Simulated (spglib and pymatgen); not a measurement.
Simulated powder pattern, Fe Kα, λ = 1.93735 Å (kinematic, ideal powder, no thermal factors, no anomalous dispersion; the 14 strongest lines at most, above 1 %, up to 2θ = 90°):

```json
[
 {"2θ (°)": "9.58", "I/Imax (%)": "56"},
 {"2θ (°)": "34.09", "I/Imax (%)": "18"},
 {"2θ (°)": "34.56", "I/Imax (%)": "68"},
 {"2θ (°)": "39.84", "I/Imax (%)": "100"},
 {"2θ (°)": "44.03", "I/Imax (%)": "24"},
 {"2θ (°)": "44.78", "I/Imax (%)": "64"},
 {"2θ (°)": "46.83", "I/Imax (%)": "25"},
 {"2θ (°)": "48.63", "I/Imax (%)": "55"},
 {"2θ (°)": "49.15", "I/Imax (%)": "37"},
 {"2θ (°)": "49.34", "I/Imax (%)": "26"},
 {"2θ (°)": "55.06", "I/Imax (%)": "31"},
 {"2θ (°)": "59.79", "I/Imax (%)": "37"},
 {"2θ (°)": "65.19", "I/Imax (%)": "35"},
 {"2θ (°)": "75.25", "I/Imax (%)": "26"}
]
```

Task: To which candidate does the pattern belong?
A. Fe3Si4Ir, R3, hexagonal axes (No. 146), a = b = 6.4232 Å, c = 7.9091 Å, α = β = 90.00°, γ = 120.00°
B. Pr6Fe13Si, I4/mcm (No. 140), a = b = 8.0418 Å, c = 23.2074 Å, α = β = γ = 90.00°
C. Y2FeSi2, C2/m (No. 12), a = 10.4921 Å, b = 4.1590 Å, c = 10.1593 Å, α = γ = 90.00°, β = 118.72°
D. Tb3Fe2Si7, Amm2 (No. 38), a = 4.0952 Å, b = 4.0405 Å, c = 24.5690 Å, α = β = γ = 90.00°

Result: B, Pr6Fe13Si, I4/mcm (No. 140), a = b = 8.0418 Å, c = 23.2074 Å, α = β = γ = 90.00°

Other candidates: Fe3Si4Ir, DFT-relaxed, Materials Project mp-1225125; Tb3Fe2Si7, DFT-relaxed, Materials Project mp-1208504; Y2FeSi2, DFT-relaxed, Materials Project mp-1205522.

Structure: Materials Project mp-9537, relaxed with DFT. (spglib and pymatgen; tolerance 0.01 Å.)
